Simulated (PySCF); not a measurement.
Series nitrenes, diatomics and small unsaturated species, computed as singlets and as triplets. Gas-phase values, no solvent. One relaxed conformer stands for each flexible species; it need not be the lowest. Strings in code marks are SMILES.

These are PBE-D3(BJ)/def2-TZVP // B3LYP-D3(BJ)/def2-TZVP in PySCF values and carry that method's errors. All candidates: neutral, multiplicity 3. 

| Quantity | Result |
|---|---|
| dipole moment | 0.49 D |
| highest occupied spin orbital | -3.40 eV |

### Question
Name which member has these values.
A. `C=O` (excited triplet)
B. `[SiH2]=[SiH2]` (excited triplet)
C. `[AlH]` (excited triplet)
D. `[Si]=[Si]` (lower triplet)

### Answer
C, `[AlH]` (excited triplet). The others give `C=O` (excited triplet): 1.51 D, -4.17 eV; `[Si]=[Si]` (lower triplet): 0.00 D, -4.82 eV; `[SiH2]=[SiH2]` (excited triplet): 0.02 D, -5.24 eV
